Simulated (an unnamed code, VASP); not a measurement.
# Cross-check of MgPbS2 between VASP and the unnamed code

Wanted: the spread between two codes on one cell, functional and k mesh. The cell is invented: As first built, before any earlier steps moved the atoms: it takes the PbS structure with some of its atoms replaced by other elements, volume scaled by an estimate. It may not be a known or stable phase. The cell comes out of the VASP series on this material, whose earlier steps may have relaxed, scaled or displaced it; both programs get it as it stands.

Calculated with the unnamed code; plane waves, with VASP 6.6.1 beside it; band structure at HSE06.

## 1. Starting point

It takes space group Cm (No. 8, monoclinic). The conventional cell has a = 5.630 Å, b = 5.630 Å, c = 5.645 Å, α = 90.00°, β = 90.01°, γ = 90.00°. Pb has 6 S at 2.81 to 2.83 Å nearest. Nearest to S lie 4 Mg at 2.79 to 2.84 Å and 2 Pb at 2.82 to 2.83 Å. Nearest to S lie 2 Mg at 2.80 to 2.84 Å and 4 Pb at 2.81 Å. Nearest to Mg lie 6 S at 2.79 to 2.84 Å. As first built, before any earlier steps moved the atoms: sites of the PbS structure (space group 225) filled with other elements, volume scaled by an estimate. Farther neighbours and most contacts between anions are not listed.

## 2. VASP: band structure, HSE06

Levels along a path test the potential and the projectors away from the mesh points.

Lines of VASP's logs that name or quote its potential files are left out.

File INCAR:

```
SYSTEM = MgPbS2
PREC = Accurate
ENCUT = 400
EDIFF = 1E-06
NELM = 100
ISMEAR = 0
SIGMA = 0.05
LREAL = .FALSE.
ALGO = Normal
LHFCALC = .TRUE.
AEXX = 0.25
GGA = PE
HFSCREEN = 0.2
LASPH = .TRUE.
NBANDS = 20
PRECFOCK = Fast
LORBIT = 11
LWAVE = .FALSE.
LCHARG = .FALSE.
KPAR = 2
```

File POSCAR:

```
MgPbS2
1.0
    2.8148273038     -2.8147593512      0.0004356655
    2.8148273038      2.8147593512      0.0004356655
   -0.0014517379      0.0000000000      5.6453852270
Pb S Mg
1 2 1
Direct
    0.5001239838      0.5001239838      0.4992922020
    0.5030333497      0.5030333497      0.9997325337
    0.0001236536      0.0001236536      0.5008743711
    0.9993075170      0.9993075170      0.9976668942
```

File KPOINTS:

```
Automatic mesh
0
Gamma
4 4 3
0 0 0
```

File KPOINTS_OPT:

```
Line mode
6
Line-mode
Reciprocal
  0.00000000   0.00000000   0.00000000 GAMMA
  0.00000000  -0.50000000   0.00000000 X

  0.00000000  -0.50000000   0.00000000 X
 -0.50000000  -0.50000000   0.00000000 M

 -0.50000000  -0.50000000   0.00000000 M
  0.00000000   0.00000000   0.00000000 GAMMA

  0.00000000   0.00000000   0.00000000 GAMMA
  0.00000000   0.00000000   0.50000000 Z

  0.00000000   0.00000000   0.50000000 Z
  0.00000000  -0.50000000   0.50000000 R

  0.00000000  -0.50000000   0.50000000 R
 -0.50000000  -0.50000000   0.50000000 A

 -0.50000000  -0.50000000   0.50000000 A
  0.00000000   0.00000000   0.50000000 Z

  0.00000000  -0.50000000   0.00000000 X
  0.00000000  -0.50000000   0.50000000 R

 -0.50000000  -0.50000000   0.00000000 M
 -0.50000000  -0.50000000   0.50000000 A
```

The projector-augmented-wave data sets are Pb_d, S and Mg (PBE family, release 64).

Command:

```
$ mpirun -np 2 vasp_std
```

Numbers of over 12 decimals in the logs are rounded to 6 here.

Output:

```text
[banner, memory and clock lines left out]
running    2 mpi-ranks, on    1 nodes
 distrk:  each k-point on    1 cores,    2 groups
 distr:  one band on    1 cores,    1 groups

 POSCAR found type information on POSCAR PbS Mg
 POSCAR found :  3 types and       4 ions
 LDA part: xc-table for (Slater+PW92), standard interpolation
 found WAVECAR, reading the header
 POSCAR, INCAR and KPOINTS ok, starting setup
 FFT: planning ... GRIDC
 FFT: planning ... GRID_SOFT
 FFT: planning ... GRID
 reading WAVECAR
 the WAVECAR file was read successfully
 initial charge from wavefunction
 entering main loop
       N       E                     dE             d eps       ncg     rms          rms(c)
DAV:   1    -0.196058982875E+02   -0.19606E+02   -0.58087E-01   704   0.729E+00    0.124E+00
DAV:   2    -0.196121191960E+02   -0.62209E-02   -0.34493E-02   816   0.121E+00    0.734E-01
DAV:   3    -0.196109014332E+02    0.12178E-02   -0.23121E-03   948   0.522E-01    0.432E-01
DAV:   4    -0.196105354104E+02    0.36602E-03   -0.48363E-04   848   0.209E-01    0.237E-01
DAV:   5    -0.196104337581E+02    0.10165E-03   -0.10795E-04   872   0.912E-02    0.130E-01
DAV:   6    -0.196103956114E+02    0.38147E-04   -0.21438E-05   828   0.396E-02    0.671E-02
DAV:   7    -0.196103813195E+02    0.14292E-04   -0.75212E-06   808   0.203E-02    0.328E-02
DAV:   8    -0.196103763011E+02    0.50184E-05   -0.26723E-06   748   0.108E-02    0.166E-02
DAV:   9    -0.196103745690E+02    0.17320E-05   -0.11226E-06   640   0.681E-03    0.947E-03
DAV:  10    -0.196103740201E+02    0.54897E-06   -0.41415E-07   468   0.435E-03
   1 F= -.19610374E+02 E0= -.19610374E+02  d E =-.189132E-13
 Start KPOINTS_OPT (optional k-point list driver)
k-point batch [1-17\54]
       N       E                     dE             ncg
DAV:   1     0.178232771965E+04   -0.68459E+04      680
DAV:   2    -0.215965132892E+04   -0.39420E+04      720
DAV:   3    -0.260912810527E+04   -0.44948E+03      876
DAV:   4    -0.263613802970E+04   -0.27010E+02      844
DAV:   5    -0.263692281888E+04   -0.78479E+00      988
DAV:   6    -0.263694607996E+04   -0.23261E-01      964
DAV:   7    -0.263694655275E+04   -0.47278E-03      996
DAV:   8    -0.263694656057E+04   -0.78248E-05      752
DAV:   9    -0.263694656088E+04   -0.31439E-06      676
[...]
k-point batch [52-54\54]
       N       E                     dE             ncg
DAV:   1     0.934569890207E+04   -0.24721E+04      120
DAV:   2     0.869081037827E+04   -0.65489E+03      132
DAV:   3     0.862493774768E+04   -0.65873E+02      152
DAV:   4     0.862191068293E+04   -0.30271E+01      164
DAV:   5     0.862183359116E+04   -0.77092E-01      172
DAV:   6     0.862183115469E+04   -0.24365E-02      180
DAV:   7     0.862183112789E+04   -0.26800E-04      176
DAV:   8     0.862183112762E+04   -0.26209E-06      140
```

From OUTCAR (step 2):

```text
ion  position               nearest neighbor table
   1  0.500  0.500  0.499-   3 2.81   3 2.81   3 2.81   3 2.81   2 2.82   2 2.83
   2  0.503  0.503  1.000-   4 2.79   4 2.81   4 2.81   1 2.82   1 2.83   4 2.84
   3  0.000  0.000  0.501-   4 2.80   1 2.81   1 2.81   1 2.81   1 2.81   4 2.84
   4  0.999  0.999  0.998-   2 2.79   3 2.80   2 2.81   2 2.81   2 2.84   3 2.84

  LATTYP: Found a base centered monoclinic cell.
 ALAT       =     5.6296546750
 B/A-ratio  =     0.9999758471
 C/A-ratio  =     1.0027942635
 COS(beta)  =    -0.0001023796

 Subroutine GETGRP returns: Found  2 space group operations
 (whereof  2 operations were pure point group operations)

The static configuration has the point symmetry C_1h.

 Found     17 irreducible k-points:

   k-points           NKPTS =     17   k-points in BZ     NKDIM =     48   number of bands    NBANDS=     20

   dimension x,y,z NGX =    28 NGY =   28 NGZ =   40
   dimension x,y,z NGXF=    56 NGYF=   56 NGZF=   80

   ENCUT  =  400.0 eV  29.40 Ry    5.42 a.u.   6.49  6.49  9.21*2*pi/ulx,y,z

   NELECT =      28.0000    total number of electrons

 k-points in reciprocal lattice and weights: Automatic mesh
   0.00000000  0.00000000  0.00000000       0.021
   0.25000000  0.00000000  0.00000000       0.083
   0.50000000  0.00000000  0.00000000       0.042
   0.25000000  0.25000000  0.00000000       0.042
   0.50000000  0.25000000 -0.00000000       0.083
  -0.25000000  0.25000000  0.00000000       0.042
   0.50000000  0.50000000  0.00000000       0.021
  -0.00000000 -0.00000000  0.33333333       0.042
   0.25000000  0.00000000  0.33333333       0.083
[...]
-0.25000000  0.50000000  0.33333333       0.083
  -0.25000000 -0.25000000  0.33333333       0.042

  exchange ACFDT corr.  =         0.00000000  see jH, gK, PRB 81, 115126

 average (electrostatic) potential at core
       1 -85.7007       2 -82.4004       3 -82.2456       4 -33.3182

 E-fermi :   5.8116

 k-point     1 :       0.0000    0.0000    0.0000
  band No.  band energies     occupation
    ...
     10       1.1613      2.00000
     11       1.1615      2.00000
     12       2.8068      2.00000
     13       2.8135      2.00000
     14       2.8136      2.00000
     15       6.1173      0.00000
     16       9.2053      0.00000
     17      12.4960      0.00000
     18      12.5043      0.00000
     19      12.5557      0.00000
    ...

 k-point     2 :       0.2500    0.0000    0.0000
  band No.  band energies     occupation
    ...
     10       0.8174      2.00000
     11       1.7102      2.00000
     12       2.3017      2.00000
     13       2.9434      2.00000
     14       3.4356      2.00000
     15       7.6839      0.00000
     16       9.5120      0.00000
     17      10.3043      0.00000
     18      10.8563      0.00000
     19      10.9529      0.00000
    ...

 k-point     3 :       0.5000    0.0000    0.0000
  band No.  band energies     occupation
    ...
     10       0.3628      2.00000
     11       1.3524      2.00000
     12       2.5085      2.00000
     13       2.9662      2.00000
     14       5.1558      2.00000
     15       7.2901      0.00000
     16       8.6534      0.00000
     17       9.5802      0.00000
     18      10.0003      0.00000
     19      10.6161      0.00000
    ...

  energy-cutoff  :      400.00
  volume of cell :       89.46
      direct lattice vectors                 reciprocal lattice vectors
     2.814827304 -2.814759351  0.000435666     0.177630784 -0.177635079  0.000045679
     2.814827304  2.814759351  0.000435666     0.177630784  0.177635079  0.000045679
    -0.001451738  0.000000000  5.645385227    -0.000027416  0.000000000  0.177135823

 POSITION                                       TOTAL-FORCE (eV/Angst)
 -----------------------------------------------------------------------------------
      2.81480      0.00000      2.81913         0.006881      0.000000      0.006829
      2.83045      0.00000      5.64431        -0.007534      0.000000     -0.011704
     -0.00003      0.00000      2.82763         0.010314      0.000000      0.013230
      5.62431      0.00000      5.63308        -0.009661      0.000000     -0.008354
 -----------------------------------------------------------------------------------
    total drift:                               -0.000130      0.000001     -0.000036

  FREE ENERGIE OF THE ION-ELECTRON SYSTEM (eV)
  ---------------------------------------------------
  free  energy   TOTEN  =       -19.6103740201 eV

  energy  without entropy=      -19.6103740201  energy(sigma->0) =      -19.61037402

 total charge
# of ion       s       p       d       tot
------------------------------------------
    1        1.526   0.568   9.868  11.962
    2        1.325   2.401   0.000   3.726
    3        1.332   2.414   0.000   3.746
    4        0.115   0.085   0.022   0.223
--------------------------------------------------
tot          4.299   5.468   9.890  19.657

[... 3 further parts left out ...]
```

Within 0.02 Å the cell has space group Amm2; at a tight tolerance a small distortion makes it Cm.

[end of part 1 of 2]

[Lines on the potential files, build, host, timing and source positions are cut from VASP's logs without a mark.]

[Logs are printed without paths, hosts, clocks, repeated set-up lines and the standing remarks that a program may print on its own settings, such as how far it seeks lower states.]

[Hosts, paths, dates, database ids (printed as entryN), source tags and the programs' standing remarks are cut or masked in the printed files.]
